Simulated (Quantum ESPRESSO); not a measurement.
Rb2ScTlCl6, space group Fm-3m (No. 225):

```
CELL_PARAMETERS angstrom
      0.00000     5.56058     5.56058
      5.56058     0.00000     5.56058
      5.56058     5.56058     0.00000
ATOMIC_POSITIONS crystal
  Rb 0.75000 0.75000 0.75000
  Rb 0.25000 0.25000 0.25000
  Sc 0.00000 0.00000 0.00000
  Tl 0.50000 0.50000 0.50000
  Cl 0.77531 0.22469 0.22469
  Cl 0.22469 0.77531 0.77531
  Cl 0.22469 0.77531 0.22469
  Cl 0.77531 0.22469 0.77531
  Cl 0.22469 0.22469 0.77531
  Cl 0.77531 0.77531 0.22469
```
The geometry is a computed Materials Project entry, not a measured one. It is Rb2ScTlCl6 in Fm-3m; whether this form has been observed was not checked. Stability against distortions was not tested. The run has no spin polarisation.

| site | Wyckoff letter | site symmetry |
|---|---|---|
| Rb | c | -43m |
| Sc | a | m-3m |
| Tl | b | m-3m |
| Cl | e | 4mm |

Cores are frozen. Against all-electron runs on small test molecules, this scheme's |Vzz| missed by −3 to −9 % on Cl.

### Question
Where does symmetry force the field gradient to vanish or to be axial, and what does the PAW reconstruction of the field gradient on a scalar-relativistic PBE ground state (a modified build of Quantum ESPRESSO, JTH datasets) give?

### Answer
| site | by symmetry | Vzz (a.u.) | η_Q |
|---|---|---|---|
| Rb | vanishes (cubic site) | 0 | – |
| Sc | vanishes (cubic site) | 0 | – |
| Tl | vanishes (cubic site) | 0 | – |
| Cl | axial, η = 0 (an axis of order 3 or more) | 0.617 | 0.00 |
